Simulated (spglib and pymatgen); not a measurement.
# SbO₂F: one structure

```cif
data_F4O8Sb4
_chemical_formula_sum 'Sb4 O8 F4'
_space_group_name_H-M_alt 'C2/c'
_space_group_IT_number 15
_space_group_name_Hall '-C 2yc'
_cell_length_a 9.09276
_cell_length_b 4.89689
_cell_length_c 5.25647
_cell_angle_alpha 90.000
_cell_angle_beta 120.967
_cell_angle_gamma 90.000
loop_
_atom_site_label
_atom_site_type_symbol
_atom_site_symmetry_multiplicity
_atom_site_Wyckoff_symbol
_atom_site_fract_x
_atom_site_fract_y
_atom_site_fract_z
_atom_site_occupancy
Sb1 Sb 4 d 0.25000 0.25000 0.50000 1
O1 O 8 f 0.31342 0.42819 0.24469 1
F1 F 4 e 0.00000 0.38398 0.25000 1
```

### Question
Which lines does a powder of this crystal give with neutron radiation (λ = 1.5401 Å)?

### Answer
Simulated powder pattern, neutron, λ = 1.5401 Å (kinematic, ideal powder, no thermal factors, coherent scattering alone; the 30 strongest lines at most, above 1 %, up to 2θ = 90°):

| 2θ (°) | I/Imax (%) | hkl |
|---|---|---|
| 22.79 | 46 | (200) |
| 24.85 | 63 | (-1 1 1) |
| 39.20 | 100 | (310) |
| 39.96 | 34 | (002) |
| 41.42 | 94 | (-3 1 2) |
| 41.94 | 99 | (021) |
| 46.54 | 23 | (400) |
| 50.98 | 30 | (-2 2 2) |
| 52.24 | 61 | (311) |
| 55.34 | 51 | (022) |
| 55.80 | 57 | (-3 1 3) |
| 61.26 | 50 | (-6 0 2) |
| 64.84 | 98 | (-3 3 1) |
| 69.41 | 22 | (222) |
| 70.54 | 37 | (312) |
| 72.46 | 12 | (113) |
| 73.93 | 41 | (023) |
| 75.07 | 38 | (-3 1 4) |
| 75.53 | 29 | (-6 2 1) |
| 75.68 | 9.4 | (-7 1 2) |
| 77.48 | 16 | (331) |
| 78.49 | 29 | (-6 2 3) |
| 78.55 | 20 | (-7 1 3) |
| 79.49 | 22 | (-5 3 1) |
| 80.42 | 17 | (-3 3 3) |
| 81.36 | 27 | (041) |
| 82.49 | 14 | (240) |
| 84.27 | 22 | (620) |
| 85.78 | 11 | (-8 0 2) |
| 86.22 | 41 | (004) |

Coordinates from mp-752753 of the Materials Project (computed, not measured). (spglib and pymatgen; tolerance 0.01 Å.)
